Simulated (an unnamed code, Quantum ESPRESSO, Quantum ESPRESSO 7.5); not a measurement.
## 2H-TaOS, 1 layer in an electric field

Aim: how 2H-TaOS, 1 layer screens a field along its normal, and what the field does to its bands.

Main program and level: Quantum ESPRESSO 7.5; plane-wave DFT, PBE, PseudoDojo norm-conserving pseudopotentials (geometry and cross-check by the unnamed code with PAW datasets; geometry under PBE).

## 1. Starting point

The cell holds 3 atoms: 1 S, 1 Ta and 1 O. Its edges and angles: a = 3.182 Å, b = 3.182 Å, c = 20.068 Å, α = 90.0°, β = 90.0°, γ = 120.0°. It derives from TaOS. Vacuum lies along c.

Structure file:

```cif
data_structure
_symmetry_space_group_name_H-M 'P 1'
_symmetry_Int_Tables_number 1
_cell_length_a 3.1821
_cell_length_b 3.1821
_cell_length_c 20.0682
_cell_angle_alpha 90.000
_cell_angle_beta 90.000
_cell_angle_gamma 120.000
_cell_volume 175.98
loop_
_atom_site_label
_atom_site_type_symbol
_atom_site_fract_x
_atom_site_fract_y
_atom_site_fract_z
_atom_site_occupancy
S1 S 0.33333 0.66667 0.42356 1
Ta2 Ta 0.00000 0.00000 0.51523 1
O3 O 0.33333 0.66667 0.57644 1
```

This sheet is a model structure: its symmetry is held, and its stability is not tested here.

This run has no spin polarisation although its electron count is odd. A spin-polarised state was not tried and may lie lower.

## 2. Relaxation with the unnamed code

The geometry comes first, from a plane-wave PAW code, so that the later runs on this slab share one structure.

input.yaml

```yaml
crystal:
  lattice:
    - [3.18206, 0.0, 0.0]
    - [-1.59103, 2.7557447964, 0.0]
    - [0.0, 0.0, 20.0681768082]
  atoms:
    - { symbol: S, position: [0.3333333333, 0.6666666667, 0.4235561646] }
    - { symbol: Ta, position: [0.0, 0.0, 0.5152332085] }
    - { symbol: O, position: [0.3333333333, 0.6666666667, 0.5764438354] }
kpoints:
  mp_grid: { grid: [12, 12, 1] }
hamiltonian:
  xc: pbe
scf:
  occupations: { method: fermi_dirac, width: 0.05 }
  convergence: { dr2_threshold: 1.0e-08 }
efield:
  axis: 3
  dipole_correction: true
  ramp_position: 0.97
  ramp_width: 0.04
relax:
  f_tol: 0.01
  cell: { fix: [c, alpha, beta] }
output:
  write_potential: true
  write_density: true
  volumetric_format: npy
```

Started as:

```console
dft run input.yaml --threads 4 --pin off --max-ram 8192MiB --backend cpu --events-out ev --progress --plain --runs-dir out
```

Numbers of over 12 decimals in the logs are rounded to 6 here.

The log of the run:

```text
Warning: relax.cell: scf.convergence.dr2_threshold = 1e-8 eV is looser than the 3e-10 eV advised for a relaxation that steers and ends on the stress (1e-10 eV for each atom of the cell: 3). What an SCF threshold leaves in a stress goes as its square root, and in the free energy as the threshold itself, and one threshold admits the most on a small cell: [figures from the program's tests cut] Set scf.convergence.dr2_threshold to 3e-10 eV or tighter. The threshold is an SCF's pass mark: one that does not reach it within its budget of iterations ends unconverged, or closes short of it on a stop that the run arms, and scf.convergence.dr2_threshold's page says what that costs each kind of run
Engine: dft, aarch64-unknown-linux-gnu
Pseudopotentials: kind: paw
Pseudopotential: S, paw, valence charge 6, recommended cutoff 420 eV (normal), S.paw
Pseudopotential: Ta, paw, valence charge 13, recommended cutoff 420 eV (normal), Ta.paw
Pseudopotential: O, paw, valence charge 6, recommended cutoff 420 eV (normal), O.paw
Functional definition: PBE
  parameter kappa = 0.804
  parameter beta = 0.066725
  exchange = pbe_x(kappa = kappa, mu = beta*pi^2/3)
  correlation = pbe_c(beta = beta)
Crystal: 3 atoms, lattice volume = 175.977 Å³
Basis set: ecut = 420 eV, 3463 PW (Γ), exchange–correlation on 48×48×270 points (8 copies of the dense FFT grid, shifted against one another)
Bands: 17, of which v1, the nominal top of the filled ones, is band 13 counted from 1 (12 counted from 0)
Symmetry: 6 space group operations
Space group: P3m1 (ITA 156), of the structure as read, at distance tolerance 5.6e-5 Å
k-points: 19 of 144 (time reversal used)
Non-local potential: S, projectors of the file, l = 0: 2, l = 1: 2, l = 2: 2
Non-local potential: Ta, projectors of the file, l = 0: 3, l = 1: 2, l = 2: 2, l = 3: 1
Non-local potential: O, projectors of the file, l = 0: 2, l = 1: 2, l = 2: 1
PAW form: soft (Blöchl's): semilocal exchange-correlation on the pseudo side does not see the compensation charge
PAW one-centre angular grid: S, 110 points (default); XC on 64 Gauss nodes
PAW one-centre angular grid: Ta, 590 points (default); XC on 64 Gauss nodes
PAW one-centre angular grid: O, 110 points (default); XC on 64 Gauss nodes
Initial density: superposition of atomic densities (neutral atoms: chi_scale 0, normalization atom), corrected by the library's trained network
Initial wavefunctions: pseudopotential atomic-orbital guess
Functional: x = pbe(κ = 0.804, μ = 0.219515), c = pbe(β = 0.066725)
SCF iter   1: F=—  HF=-11403.595840 eV  |F-HF|=—  |Δ(HF+E_count)|=         —  Δρ=3.72e-3  dr2=8.95e-2  ethr=1.77e-3  p=-0.057 e·Å  D=-5.90e-2 V/Å  ΔV_dip=1.18 eV  dr2_dipole=1.80e-2  V_vac-E_F(+/−)=6.64/5.45 eV  ⟨swp⟩=8.5  Hψ=2151  notcnv=0
efield: sawtooth ramp at fractional position 0.9700 (set: `efield.ramp_position`, or a place that a band, a saddle search or an elastic batch's reference lends), width 0.0400; the density the first Hamiltonian is built on has a dipole p = -0.057 e·Å; the dipole correction subtracts the counter field D = -5.90e-2 V/Å, which shifts the + side's vacuum level by +1.18 eV against the − side's; the planar-averaged density in the ramp window peaks in size at 2.0e-5 e/Å³
preconditioner: auto → LDOS  [metal: Δε(μ)=0.018 eV  Ē_g=9.291 eV  σ=0.050 eV  W_gap=0.09  n_scr=12 (ndim 8)  ℏωp=11.5 eV  f_vac=0.687  D(μ)=3.82/eV (n_scr^D=12)  β→1.0]
SCF iter   2: F=—  HF=-11403.593344 eV  |F-HF|=—  |Δ(HF+E_count)|=   2.50e-3  Δρ=1.62e-3  dr2=1.09e-2  ethr=3.58e-4  p=-0.046 e·Å  D=-4.77e-2 V/Å  ΔV_dip=0.96 eV  dr2_dipole=3.74e-4  V_vac-E_F(+/−)=6.78/5.82 eV  ⟨swp⟩=2.1  Hψ=573  notcnv=0
SCF iter   3: F=—  HF=-11403.592436 eV  |F-HF|=—  |Δ(HF+E_count)|=   9.09e-4  Δρ=1.11e-3  dr2=8.89e-3  ethr=4.37e-5  p=-0.051 e·Å  D=-5.25e-2 V/Å  ΔV_dip=1.05 eV  dr2_dipole=1.96e-3  V_vac-E_F(+/−)=6.73/5.68 eV  ⟨swp⟩=2.1  Hψ=524  notcnv=0
SCF iter   4: F=—  HF=-11403.591744 eV  |F-HF|=—  |Δ(HF+E_count)|=   6.92e-4  Δρ=3.42e-4  dr2=4.53e-4  ethr=3.55e-5  p=-0.046 e·Å  D=-4.70e-2 V/Å  ΔV_dip=0.94 eV  dr2_dipole=4.10e-5  V_vac-E_F(+/−)=6.72/5.78 eV  ⟨swp⟩=2.0  Hψ=388  notcnv=0
SCF iter   5: F=—  HF=-11403.591891 eV  |F-HF|=—  |Δ(HF+E_count)|=   1.47e-4  Δρ=1.08e-4  dr2=2.23e-5  ethr=1.81e-6  p=-0.045 e·Å  D=-4.66e-2 V/Å  ΔV_dip=0.93 eV  dr2_dipole=1.06e-6  V_vac-E_F(+/−)=6.70/5.77 eV  ⟨swp⟩=2.1  Hψ=457  notcnv=0
SCF iter   6: F=—  HF=-11403.591916 eV  |F-HF|=—  |Δ(HF+E_count)|=   2.52e-5  Δρ=3.67e-5  dr2=4.56e-6  ethr=8.93e-8  p=-0.045 e·Å  D=-4.62e-2 V/Å  ΔV_dip=0.93 eV  dr2_dipole=4.73e-8  V_vac-E_F(+/−)=6.70/5.77 eV  ⟨swp⟩=2.2  Hψ=501  notcnv=0
SCF iter   7: F=—  HF=-11403.591885 eV  |F-HF|=—  |Δ(HF+E_count)|=   3.06e-5  Δρ=1.71e-5  dr2=6.90e-7  ethr=1.82e-8  p=-0.045 e·Å  D=-4.62e-2 V/Å  ΔV_dip=0.93 eV  dr2_dipole=2.97e-12  V_vac-E_F(+/−)=6.69/5.77 eV  ⟨swp⟩=2.6  Hψ=494  notcnv=0
SCF iter   8: F=—  HF=-11403.591886 eV  |F-HF|=—  |Δ(HF+E_count)|=   6.25e-7  Δρ=5.18e-6  dr2=5.29e-8  ethr=2.76e-9  p=-0.045 e·Å  D=-4.62e-2 V/Å  ΔV_dip=0.93 eV  dr2_dipole=8.08e-10  V_vac-E_F(+/−)=6.69/5.77 eV  ⟨swp⟩=1.9  Hψ=436  notcnv=0
SCF iter   9: F=-11403.591886 eV  HF=-11403.591886 eV  |F-HF|=1.12e-7  |Δ(HF+E_count)|=   2.79e-7  Δρ=2.29e-6  dr2=6.70e-9  ethr=4.00e-11  p=-0.045 e·Å  D=-4.62e-2 V/Å  ΔV_dip=0.93 eV  dr2_dipole=1.38e-11  V_vac-E_F(+/−)=6.69/5.77 eV  ⟨swp⟩=10.3  Hψ=2317  notcnv=0
SCF 1 converged in 9 iterations: F = -11403.591886 eV  dr2 = 6.70e-9
  greatest PAW one-centre occupation: 0.999 electrons in one spin orbital (limit 2), on the Ta atom at site 1 (counted from 0), in its partial waves of l = 0
relax step   1: F+E_penalty+E_count = -11403.59188632 eV  Δ(F+E_penalty+E_count) = +0.000e0 eV  max|allowed force component| = 2.979e0 eV/Å  Δτ_max = 0.0000 Å  P = -4.751 GPa  Ω = 175.977 Å³  fix = [c, alpha, beta]  reactions: c -8.071 GPa  (9 SCF iters, accepted)
Crystal: 3 atoms, lattice volume = 174.857 Å³
Basis set: ecut = 420 eV, 3415 PW (Γ), exchange–correlation on 48×48×270 points (8 copies of the dense FFT grid, shifted against one another)
Initial density: handed on by an earlier stage of this run
Initial wavefunctions: those handed on with the density
iter 1 solved again at ethr=9.86e-4 eV; its pass at ethr=3.10e-3 eV (dr2=2.47e-1 eV) is discarded
SCF iter   1: F=—  HF=-11404.206160 eV  |F-HF|=—  |Δ(HF+E_count)|=         —  Δρ=1.14e-2  dr2=2.71e-1  ethr=9.86e-4  p=-0.045 e·Å  D=-4.62e-2 V/Å  ΔV_dip=0.93 eV  dr2_dipole=1.26e-3  V_vac-E_F(+/−)=6.90/5.97 eV  ⟨swp⟩=1.0  Hψ=2499  notcnv=0
[...]
SCF iter   6: F=—  HF=-11404.151488 eV  |F-HF|=—  |Δ(HF+E_count)|=   9.19e-7  Δρ=2.11e-5  dr2=1.63e-6  ethr=5.12e-8  p=-0.009 e·Å  D=-8.99e-3 V/Å  ΔV_dip=0.18 eV  dr2_dipole=1.64e-7  V_vac-E_F(+/−)=5.99/5.81 eV  ⟨swp⟩=1.9  Hψ=428  notcnv=0
SCF iter   7: F=—  HF=-11404.151453 eV  |F-HF|=—  |Δ(HF+E_count)|=   3.48e-5  Δρ=5.58e-6  dr2=6.98e-8  ethr=6.53e-9  p=-0.008 e·Å  D=-8.89e-3 V/Å  ΔV_dip=0.18 eV  dr2_dipole=3.61e-10  V_vac-E_F(+/−)=5.99/5.81 eV  ⟨swp⟩=2.5  Hψ=511  notcnv=0
SCF iter   8: F=-11404.151453 eV  HF=-11404.151453 eV  |F-HF|=1.91e-8  |Δ(HF+E_count)|=   5.78e-8  Δρ=1.41e-6  dr2=7.68e-9  ethr=4.00e-11  p=-0.008 e·Å  D=-8.89e-3 V/Å  ΔV_dip=0.18 eV  dr2_dipole=3.88e-10  V_vac-E_F(+/−)=5.99/5.81 eV  ⟨swp⟩=8.9  Hψ=2604  notcnv=0
SCF 3 converged in 8 iterations: F = -11404.151453 eV  dr2 = 7.68e-9
relax step   3: F+E_penalty+E_count = -11404.15145325 eV  Δ(F+E_penalty+E_count) = -2.051e-2 eV  max|allowed force component| = 9.481e-2 eV/Å  Δτ_max = 0.0294 Å  P = +0.041 GPa  Ω = 171.849 Å³  energy of the carried Pulay correction = +2.003e-3 eV  fix = [c, alpha, beta]  reactions: c -0.192 GPa  (8 SCF iters, accepted)
[...]
relax step   4: F+E_penalty+E_count = -11404.15182015 eV  Δ(F+E_penalty+E_count) = -3.669e-4 eV  max|allowed force component| = 9.727e-3 eV/Å  Δτ_max = 0.0056 Å  P = -0.019 GPa  Ω = 172.606 Å³  energy of the carried Pulay correction = +1.632e-3 eV  fix = [c, alpha, beta]  reactions: c -0.004 GPa  (7 SCF iters, accepted)
Initial wavefunctions: pseudopotential atomic-orbital guess (no wavefunctions were taken with the density)
iter 1 solved again at ethr=9.80e-7 eV; its pass at ethr=3.10e-3 eV (dr2=2.45e-4 eV) is discarded
SCF iter   1: F=—  HF=-11404.150450 eV  |F-HF|=—  |Δ(HF+E_count)|=         —  Δρ=5.50e-5  dr2=8.44e-7  ethr=9.80e-7  p=-0.007 e·Å  D=-7.22e-3 V/Å  ΔV_dip=0.14 eV  dr2_dipole=2.80e-9  V_vac-E_F(+/−)=5.97/5.82 eV  ⟨swp⟩=4.1  Hψ=3318  notcnv=0
efield: sawtooth ramp at fractional position 0.9700 (set: `efield.ramp_position`, or a place that a band, a saddle search or an elastic batch's reference lends), width 0.0400; the density the first Hamiltonian is built on has a dipole p = -0.007 e·Å; the dipole correction subtracts the counter field D = -7.22e-3 V/Å, which shifts the + side's vacuum level by +0.14 eV against the − side's; the planar-averaged density in the ramp window peaks in size at 1.3e-6 e/Å³
eigensolver tolerance schedule: the retry pair's looser diagonalisation over-reported the residual by 289.32 of it (diagonalisation noise at 0.10 of the residual, at the tolerance the schedule requests for it); recorded, not acted on — ethr = c·dr2/N_el stays at c = 1.0e-1
preconditioner: auto → LDOS  [metal: Δε(μ)=0.089 eV  Ē_g=10.241 eV  σ=0.050 eV  W_gap=0.41  n_scr=12 (ndim 8)  ℏωp=11.7 eV  f_vac=0.701  D(μ)=3.70/eV (n_scr^D=12)  β→1.0]
SCF iter   2: F=—  HF=-11404.150408 eV  |F-HF|=—  |Δ(HF+E_count)|=   4.24e-5  Δρ=1.79e-5  dr2=3.19e-7  ethr=3.38e-9  p=-0.007 e·Å  D=-7.23e-3 V/Å  ΔV_dip=0.15 eV  dr2_dipole=1.66e-9  V_vac-E_F(+/−)=5.97/5.82 eV  ⟨swp⟩=3.3  Hψ=714  notcnv=0
SCF iter   3: F=—  HF=-11404.150407 eV  |F-HF|=—  |Δ(HF+E_count)|=   5.08e-8  Δρ=2.76e-6  dr2=1.61e-8  ethr=1.28e-9  p=-0.007 e·Å  D=-7.22e-3 V/Å  ΔV_dip=0.14 eV  dr2_dipole=7.04e-10  V_vac-E_F(+/−)=5.97/5.82 eV  ⟨swp⟩=2.0  Hψ=476  notcnv=0
SCF iter   4: F=-11404.150408 eV  HF=-11404.150408 eV  |F-HF|=6.30e-9  |Δ(HF+E_count)|=   4.90e-8  Δρ=1.68e-6  dr2=7.24e-9  ethr=4.00e-11  p=-0.007 e·Å  D=-7.21e-3 V/Å  ΔV_dip=0.14 eV  dr2_dipole=7.63e-10  V_vac-E_F(+/−)=5.97/5.82 eV  ⟨swp⟩=13.1  Hψ=2614  notcnv=0
SCF 5 converged in 4 iterations: F = -11404.150408 eV  dr2 = 7.24e-9
relax step   5: F+E_penalty+E_count = -11404.15040752 eV  Δ(F+E_penalty+E_count) = +1.413e-3 eV  max|allowed force component| = 9.564e-3 eV/Å  Δτ_max = 0.0000 Å  P = -0.033 GPa  Ω = 172.606 Å³  fix = [c, alpha, beta]  reactions: c -0.010 GPa  stress off target by 4.49e-2 GPa on what of the cell is left free  SCF on the basis re-selected at this cell (its energy is not comparable with the rows above)  (4 SCF iters)
basis re-selected at this cell: Δ(F+E_penalty+E_count) = +1.413e-3 eV, ΔP = -0.014 GPa vs the last step (what re-selecting the basis moved, of the pressure what is left beyond the Pulay correction that the steps carried, after the strain that the cell walked since its last selection, with what the two solves' SCF thresholds leave and, on support functions, any second-order correction that the steps lacked; it is no m [...]
WARN: The input density's exchange-correlation potential varies sharply where the density is thin. Do not read a vacuum level from v_tot or v_xc, or from such a field of the output density. On a cell that repeats whose density bears no net charge and no dipole along the vacuum's axis use v_es (v_loc + v_h of the components); under efield.dipole_correction with no amplitude use v_es + v_field, which holds any external [...]
SCF converged after 4 iterations
Free energy (F): -11404.150408 eV
Harris-Foulkes:  -11404.150408 eV  (|F-HF|=6.30e-9)
Internal energy: -11404.120999 eV  (E = F + TS)
E sigma→0 (E₀):  -11404.135703 eV
Entropy (-TS):   -0.029408 eV (-9.803 meV/atom)
Fermi energy:    -1.384955 eV
Dipole field:    D = -0.007255 V/Å  (p = -0.006920 e·Å, saw-weighted, corrected)
Work function:   Φ+ = 5.9677 eV   Φ− = 5.8221 eV
Levels:          The Fermi level and band energies are counted from a zero that moves with the ramp; work functions are not
--- Per-component energies (eV) ---
  E_band       = -491.234831
  E_kinetic    = 647.164234
  E_local      = -15703.522110  (includes V_loc(G=0)·N_el)
  E_nonlocal   = 90.560477
  E_hartree    = 7506.684046
  E_xc         = -389.286232
  E_vxc        = -385.502670  (∫ρ·V_xc dr)
  E_paw        = -9154.688721  (= ΣΔE_a)
  E_vpaw       = -153.367180  (= ΣTr[D̂ρ^β])
  E_aug_tail   = 0.002612  (compensation charges beyond the density's cutoff)
  E_efield     = 0.000025  (sawtooth field / dipole correction)
  E_vefield    = 0.064834  (∫n·V_field dr)
  E_ewald      = 5598.964671
  E_smearing   = -0.029408  (= −TS)
  E_closure    = 0.000000  (closes the sum)
  Σ components = -11404.150408   (vs F -11404.150408, Δ=0.00e0)
--- Forces (eV/Å), atoms counted from 1 ---
  atom   1  S      0.00000000    -0.00000000     0.00779390
  atom   2  Ta     0.00000000    -0.00000000    -0.00956066
  atom   3  O      0.00000000    -0.00000000     0.00177777
  max |Σ_I F_I| component: 1.10e-5 eV/Å
--- Stress (GPa, compression-positive) ---
       -0.044939       0.000000      -0.000000
        0.000000      -0.044939      -0.000000
       -0.000000      -0.000000      -0.010423
  P = ⅓ Tr σ = -0.0334 GPa (-0.334 kbar)
--- Band table (eV; the first three rows and the last of 19) ---
  k-point 0: bands = [... 9 lower, -3.8882, -2.6097, -2.6097, 0.0653, 2.2220, 2.2220, 2.2991, 2.2991]
  k-point 1: bands = [... 9 lower, -3.8404, -2.9209, -2.7048, -0.0729, 1.9862, 2.1422, 2.1480, 2.5482]
  k-point 2: bands = [... 9 lower, -4.0501, -3.3527, -2.9003, -0.5721, 1.7572, 2.0836, 2.3153, 3.0515]
  k-point 18: bands = [... 9 lower, -5.7833, -4.8608, -3.4494, -1.2218, 1.1965, 3.0027, 3.8931, 4.1290]
--- Relaxed structure (4 steps of the walk, 4 accepted, 1 SCFs on fresh bases) ---
  F+E_penalty+E_count = -11404.15040752 eV   max|allowed force component| = 9.564e-3 eV/Å   (the final SCF, on the basis selected at the relaxed cell)
  cell:  # Å, volume = 172.6062 Å³
    - [3.151439, 0.0, 0]
    - [-1.575720, 2.729227, 0]
    - [0, 0, 20.0681768082]
  atoms:
    - { symbol: S, position: [0.333333, 0.666667, 0.432088] }
    - { symbol: Ta, position: [-3.0631696808004293e-19, -3.7007434155248937e-17, 0.514796] }
    - { symbol: O, position: [0.333333, 0.666667, 0.568349] }
```

Wall time 6.3 s (4 threads of Arm Neoverse V2, shared host); peak memory 0.45 GiB.

The steps of the relaxation:

```tsv
step	energy less that of the first step (eV)	largest force component (eV/Å)	pressure (GPa)	volume (Å³)
1	0.0000	2.9793	-4.75	175.98
2	-0.5391	0.8725	-0.17	174.86
3	-0.5596	0.0948	0.04	171.85
4	-0.5599	0.0097	-0.02	172.61
5*	-0.5585	0.0096	-0.03	172.61
```

Relaxation steps marked * repeat the geometry before them on a plane-wave basis chosen anew for their cell, so energy and pressure can jump there.

Forces are held to the 6 operations that the run works with; a distortion that breaks them can't arise in this run.

```tsv
cell as run	before	after	change
a (Å)	3.182	3.151	-1.0 %
b (Å)	3.182	3.151	-1.0 %
```

The atoms that moved most (Å, along periodic axes as changes of fractional coordinates times the final cell, across vacuum about the mean position):

```tsv
atom	dx	dy	dz	length
S1	0.000	0.000	0.171	0.171
O3	0.000	0.000	-0.162	0.162
Ta2	0.000	0.000	-0.009	0.009
```

The relaxed structure:

```
S Ta O
1.0
     3.15144    0.00000    0.00000
    -1.57572    2.72923    0.00000
     0.00000    0.00000   20.06818
S Ta O
1 1 1
Cartesian
  0.0000 1.8195 8.6712
  0.0000 0.0000 10.3310
  0.0000 1.8195 11.4057
```

This step gave:

| Property | Result |
| --- | --- |
| free energy | -11404.1504 eV |
| energy at zero smearing | -11404.1357 eV |
| smearing term TS | 0.02941 eV |
| Fermi energy | -1.385 eV |
| symmetry operations | 6 |
| work function of the upper face | 5.968 eV |
| work function of the lower face | 5.822 eV |
| dipole along the normal | -0.006920 e·Å |

[end of part 1 of 5]

[Logs are printed without paths, hosts, clocks, repeated set-up lines and the standing remarks that a program may print on its own settings, such as how far it seeks lower states.]

[Hosts, paths, dates, database ids (printed as entryN), source tags and the programs' standing remarks are cut or masked in the printed files.]

[Maps of the electrostatic potential energy from the unnamed code leave out the sawtooth potential of an applied field or a dipole correction, so their vacuum need not be flat; planar profiles and work functions include it.]
